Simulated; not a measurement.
Below: the J_ij of Gd (Gadolinium), space group P6_3/mmc.

Computed with an electronic-structure code: PBEsol with U = 6 eV on Gd f; plane-wave spin-polarised DFT, collinear, default PAW files, exchange couplings from one run's states. Run with cutoff 420 eV, 12×12×8 k-mesh, Fermi-Dirac occupations, smearing width 0.15 eV, search for lower states off, 14×14×8 mesh for the sums, bands up to c54, starting moments 7.4 7.4 μB. The run is spin-polarised, with a total moment of 15.46 μB a cell. The program's warnings: filled band counts differ across k points and stability check not made. Functional: PBEsol with U = 6 eV on Gd f. The state is ferromagnetic and need not be the lowest. Couplings at constrained moments. Couplings of f moments are uncertain: rigid ones can be several times the constrained ones, and both can miss. The cell is a database entry; whether it is the phase that this substance takes at low temperature was not checked, so the results belong to this structure alone. The program's own search for lower states was off in the run that this rests on.

J_ij by shell of neighbours. Convention: E = -sum over ordered pairs i != j of J_ij e_i.e_j, unit vectors, each pair twice; J > 0 favours parallel moments.

```tsv
from	to	distance (Å)	count	J_ij (meV)
Gd1	Gd	3.57	6	1.14
Gd1	Gd	3.64	6	1.39
Gd1	Gd	5.10	6	-0.810
Gd1	Gd	5.78	2	-0.627
Gd1	Gd	6.26	12	0.0781
Gd1	Gd	6.30	6	0.105
Gd1	Gd	6.83	12	-0.103
Gd1	Gd	7.27	6	-0.126
Gd1	Gd	8.10	12	0.238
Gd1	Gd	8.55	12	0.107
Gd1	Gd	8.88	6	-0.0629
Gd1	Gd	8.92	6	0.193
Gd1	Gd	9.29	12	0.0178
Gd1	Gd	9.60	12	0.00531
Gd1	Gd	9.62	12	-0.0142
Gd1	Gd	9.64	6	0.0012
Gd1	Gd	10.30	12	0.0365
Gd1	Gd	10.89	6	0.0166
Gd1	Gd	10.91	6	0.0520
Gd1	Gd	11.22	24	0.0277
Gd1	Gd	11.48	12	-0.0268
```

Q: Read off the main features.

The largest J_ij, 1.39 meV, joins Gd and Gd at 3.64 Å; values above a tenth of it reach out to 8.92 Å. The strongest coupling is positive, which favours parallel moments, and the two atoms that it joins are parallel in this run.

Wall times in the study that this comes from, which may hold more runs than are used here (PBEsol+U, spin-polarised, Gd), all on 4 threads of Arm Neoverse V1, shared host:

| run | atoms | k-mesh | cutoff | runs | wall time |
| --- | --- | --- | --- | --- | --- |
| SCF | 2 | 12×12×8 | 420 eV | 2 | 15 to 36 s each |
| SCF | 4 | 12×12×4 | 420 eV | 1 | 30 s |
| SCF | 4 | 12×6×8 | 420 eV | 2 | 1.7 min each |
| SCF | 4 | 14×7×14 | 420 eV | 1 | 2.5 min |
| SCF, exchange couplings and bands, from a saved state | 2 | 12×12×8 | 420 eV | 4 | 21 s to 30 min each |
| SCF, exchange couplings and bands, from a saved state (altered settings) | 2 | 12×12×8 | 420 eV | 2 | 11 to 64 s each |
| SCF, exchange couplings and bands, from a saved state (altered settings) | 2 | 12×12×8 | 200 eV | 1 | 30 s |

Each time is that of one step. Some steps read the files of earlier runs, which need not all be listed here.

[Logs and program files are shortened in this print: banners, set-up blocks, solver, clock and traceback lines can be left out without a mark of their own.]

[Logs are printed without paths, hosts, clocks, repeated set-up lines and the standing remarks that a program may print on its own settings, such as how far it seeks lower states.]

[Hosts, paths, dates, database ids (printed as entryN), source tags and the programs' standing remarks are cut or masked in the printed files.]

[Where a cell is said to come from a database of computed structures, the database is the Materials Project.]
